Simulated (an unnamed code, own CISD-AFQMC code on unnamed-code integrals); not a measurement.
CH4NS, SMILES `C[N+]S` (lower singlet; C–N–S–H torsion 0°) (charge 1, multiplicity 1). This singlet lies 1.21 eV below the relaxed triplet at the level composite: frozen-core CCSD(T) with HF/cc-pVQZ and the correlation energy extrapolated as X^-3 from cc-pVTZ and cc-pVQZ, plus CCSDT(Q) minus CCSD(T) in cc-pVDZ // B3LYP-D3(BJ)/def2-TZVP (unnamed code).

Cartesian coordinates (Å):
SMILES: C[N+]S
```xyz
7

C     -0.7320    -0.2085    -0.1038
N      0.2223     0.6809     0.4534
S      1.6937     0.8345     0.0754
H     -1.5755     0.4148    -0.4357
H     -0.3579    -0.8560    -0.8985
H     -1.1481    -0.7801     0.7389
H      1.8975    -0.0854    -0.9363
```
Charge +1, spin multiplicity 1.

Frozen-core energies in cc-pVDZ from the unnamed code at a geometry from B3LYP-D3(BJ)/def2-TZVP; the HF reference has <S^2> = 0.00 (restricted, and unstable towards unrestricted orbitals) and the T1 diagnostic is 0.021.

```tsv
level	energy (Ha)
HF	-491.82744
MP2	-492.26213
CCSD	-492.30041
```

Q: Estimate the energies of CCSD(T), CCSDT, phaseless AFQMC, CISD trial (own CISD-AFQMC code on the unnamed code integrals; ±0.39 mHa) and CCSDT(Q), and give each level's difference from CCSDT(Q).

A: 
```
level                                                                             energy (Ha)  difference from CCSDT(Q) (mHa)
--------------------------------------------------------------------------------  -----------  ------------------------------
MP2                                                                                -492.26213                           58.82
CCSD                                                                               -492.30041                           20.54
CCSD(T)                                                                            -492.31848                            2.47
CCSDT                                                                              -492.31921                            1.74
phaseless AFQMC, CISD trial (own CISD-AFQMC code on the unnamed code integrals; ±0.39 mHa)   -492.31991                            1.04
CCSDT(Q)                                                                           -492.32095                            0.00
```
